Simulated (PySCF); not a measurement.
Gas-phase reaction: 2 WOCl4 + 2 ClO = 2 WO2Cl2 + 3 Cl2

Energies from PySCF (xtb for GFN2), thermal terms from the rigid-rotor harmonic-oscillator model, ideal gas at 1 bar. † marks an energy on the PBE0/def2-TZVP geometry and frequencies; other levels use their own. Open shells (unrestricted): ClO (multiplicity 2, electronic degeneracy 4); the rest are closed-shell singlets. GFN2 has no spin-polarisation term. Spin-orbit splitting is ignored; it lowers the true energy and changes the entropy of ClO. B3LYP is the form with VWN-RPA correlation. W: scalar-relativistic def2 core potential, no spin-orbit coupling. The harmonic model lacks anharmonicity and excited electronic states, which grow with temperature; levels with a mode under 35 cm⁻¹ are left out. Soft modes under 120 cm⁻¹ make the harmonic entropy rough for WOCl4, WO2Cl2.

ΔH° and ΔS° at 298 K: B3LYP/def2-TZVP† -255 kJ, 125 J/K; GFN2-xTB -57 kJ, 112 J/K; PBE/def2-SVP -207 kJ, 126 J/K; PBE0/def2-QZVP† -224 kJ, 125 J/K; PBE0/def2-TZVP -221 kJ, 125 J/K; LDA/def2-TZVP† -195 kJ, 125 J/K.

Q: With the heat capacities included, give log10 K (1 bar) at 500, 600, 1000, 1800, 2000 K from B3LYP/def2-TZVP†, GFN2-xTB, PBE/def2-SVP, PBE0/def2-QZVP†, PBE0/def2-TZVP, LDA/def2-TZVP†.

A: 
| T (K) | B3LYP/def2-TZVP† | GFN2-xTB | PBE/def2-SVP | PBE0/def2-QZVP† | PBE0/def2-TZVP | LDA/def2-TZVP† |
|---|---|---|---|---|---|---|
| 500 | 33.0 | 11.7 | 28.1 | 29.8 | 29.5 | 26.8 |
| 600 | 28.5 | 10.6 | 24.4 | 25.8 | 25.6 | 23.3 |
| 1000 | 19.4 | 8.4 | 16.9 | 17.8 | 17.6 | 16.3 |
| 1800 | 13.1 | 6.7 | 11.8 | 12.2 | 12.1 | 11.4 |
| 2000 | 12.3 | 6.5 | 11.2 | 11.5 | 11.4 | 10.8 |
